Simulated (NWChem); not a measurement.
```csv
,SMILES,formula,geometry optimised at
A,C[SiH2]OC=O,C2H6O2Si,B3LYP/6-31G* (spherical d)
B,OB(F)C(F)(F)F,CHBF4O,PBE-D3(BJ)/def2-SVP
C,O[SiH](O)C,CH6O2Si,PBE0/def2-SVP
D,CN[SiH2]N,CH8N2Si,PBE-D3(BJ)/def2-SVP
```

**Question.** Rank by dipole moment, lowest first, as NWChem gives it at PBE0/6-311++G**. Flexible species stand in one conformer each, which need not be the lowest.

**Answer.** D (0.68 D), B (1.78 D), C (2.14 D), A (2.50 D)
